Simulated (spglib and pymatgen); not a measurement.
## Cs2KLaF6 in Fm-3m

Space group Fm-3m (No. 225); a = b = c = 9.8675 Å, α = β = γ = 90.00°

| atom | site | symmetry | x | y | z |
|---|---|---|---|---|---|
| K | 4b | m-3m | 0.5000 | 0.5000 | 0.5000 |
| Cs | 8c | -43m | 0.2500 | 0.2500 | 0.2500 |
| La | 4a | m-3m | 0.0000 | 0.0000 | 0.0000 |
| F | 24e | 4m.m | 0.0000 | 0.0000 | 0.2362 |

Q: Decompose the zone-centre vibrations into irreducible representations and say which are IR or Raman active.

A: Point group m-3m, 10 atoms in the primitive cell, 30 modes. Γ = A1g + Eg + T1g + 2T2g + 5T1u + T2u. Acoustic: T1u. IR active: 4T1u. Raman active: A1g + Eg + 2T2g. Silent: T1g + T2u. (Labels as in phonopy's character tables, standard setting.)

Coordinates from mp-1206736 of the Materials Project (computed, not measured). Analysis: spglib and pymatgen, 0.01 Å.
